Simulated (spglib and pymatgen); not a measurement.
Simulated powder pattern, Co Kα, λ = 1.79026 Å (kinematic, ideal powder, no thermal factors, no anomalous dispersion; the 14 strongest lines at most, above 1 %, up to 2θ = 90°):

| 2θ (°) | I/Imax (%) |
|---|---|
| 17.64 | 12 |
| 25.04 | 55 |
| 30.80 | 54 |
| 35.71 | 100 |
| 44.11 | 25 |
| 51.39 | 71 |
| 58.00 | 11 |
| 61.12 | 23 |
| 64.15 | 25 |
| 70.00 | 13 |
| 75.64 | 12 |
| 81.14 | 6.7 |
| 83.86 | 9.9 |
| 86.56 | 34 |

### Question
To which candidate does the pattern belong?
A) Cs2SnBr6, Fm-3m (No. 225), a = b = c = 10.9863 Å, α = β = γ = 90.00°
B) KSn2Br5, I4/mcm (No. 140), a = b = 8.4102 Å, c = 14.7499 Å, α = β = γ = 90.00°
C) CsSnBr3, Pm-3m (No. 221), a = b = c = 5.8390 Å, α = β = γ = 90.00°
D) CsSnI3, P4/mbm (No. 127), a = b = 8.6604 Å, c = 6.3612 Å, α = β = γ = 90.00°

### Answer
C, CsSnBr3, Pm-3m (No. 221), a = b = c = 5.8390 Å, α = β = γ = 90.00°

Other candidates: KSn2Br5, DFT-relaxed, Materials Project mp-23541; CsSnI3, DFT-relaxed, Materials Project mp-616378; Cs2SnBr6, DFT-relaxed, Materials Project mp-641923.

Coordinates from mp-27214 of the Materials Project (computed, not measured). (spglib and pymatgen; tolerance 0.01 Å.)
